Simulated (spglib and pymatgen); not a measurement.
Space group P6/mmm (No. 191); a = b = 5.4863 Å, c = 4.1986 Å, α = β = 90.00°, γ = 120.00°

| atom | site | symmetry | x | y | z |
|---|---|---|---|---|---|
| Sr | 1a | 6/mmm | 0.0000 | 0.0000 | 0.0000 |
| Zn | 2c | -6m2 | 0.3333 | 0.6667 | 0.0000 |
| Zn | 3g | mmm | 0.5000 | 0.5000 | 0.5000 |

The cell is strained by +3 % along [010]; perpendicular directions and fractional coordinates are kept.

Q: What space group results, and how do the sites split?

A: Orthorhombic, point group mmm (order 8, from 24), Pearson symbol oS12. Geometry alone; nothing is said of energy. Sites in one of the equivalent settings:

Space group Cmmm (No. 65); a = 5.6509 Å, b = 9.5025 Å, c = 4.1986 Å, α = β = γ = 90.00°

| atom | site | symmetry | x | y | z |
|---|---|---|---|---|---|
| Sr | 2a | mmm | 0.0000 | 0.0000 | 0.0000 |
| Zn | 4i | m2m | 0.0000 | 0.3333 | 0.0000 |
| Zn | 4f | ..2/m | 0.2500 | 0.2500 | 0.5000 |
| Zn | 2c | mmm | 0.0000 | 0.5000 | 0.5000 |

The structure is the DFT-relaxed one (GGA, GGA+U or r2SCAN) of Materials Project entry mp-638. Worked out with spglib and pymatgen to 0.01 Å.
